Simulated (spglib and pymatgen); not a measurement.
## CeAl(CuNi)₂ in Cmmm

Space group Cmmm (No. 65); a = 5.0925 Å, b = 8.4779 Å, c = 4.1018 Å, α = 90.00°, β = 90.00°, γ = 90.00°

```json
[
 {"atom": "Ce", "site": "2a", "symmetry": "mmm", "x": "0.0000", "y": "0.0000", "z": "0.0000"},
 {"atom": "Al", "site": "2c", "symmetry": "mmm", "x": "0.0000", "y": "0.5000", "z": "0.5000"},
 {"atom": "Cu", "site": "4f", "symmetry": "..2/m", "x": "0.2500", "y": "0.2500", "z": "0.5000"},
 {"atom": "Ni", "site": "4i", "symmetry": "m2m", "x": "0.0000", "y": "0.3358", "z": "0.0000"}
]
```

In the conventional cell, repeated periodically, the Ce atom at (0.0000, 0.0000, 0.0000) of the first cell is replaced by Sc; no atom relaxes.

Problem. Give the symmetry of the changed crystal and its independent sites.

Solution. Orthorhombic, point group mmm (order 8, from 8), Pearson symbol oP12. Geometry alone; nothing is said of energy. Sites in one of the equivalent settings:

Space group Pmmm (No. 47); a = 4.102 Å, b = 5.092 Å, c = 8.478 Å, α = β = γ = 90.00°

| atom | site | symmetry | x | y | z |
|---|---|---|---|---|---|
| Sc | 1a | mmm | 0.0000 | 0.0000 | 0.0000 |
| Al | 1f | mmm | 0.5000 | 0.5000 | 0.0000 |
| Cu | 4v | m.. | 0.5000 | 0.2500 | 0.2500 |
| Ni | 2r | mm2 | 0.0000 | 0.5000 | 0.1642 |
| Ce | 1g | mmm | 0.0000 | 0.5000 | 0.5000 |
| Al | 1d | mmm | 0.5000 | 0.0000 | 0.5000 |
| Ni | 2q | mm2 | 0.0000 | 0.0000 | 0.3358 |

Structure: Materials Project mp-1226666, relaxed with DFT. By spglib and pymatgen, symprec 0.01 Å.
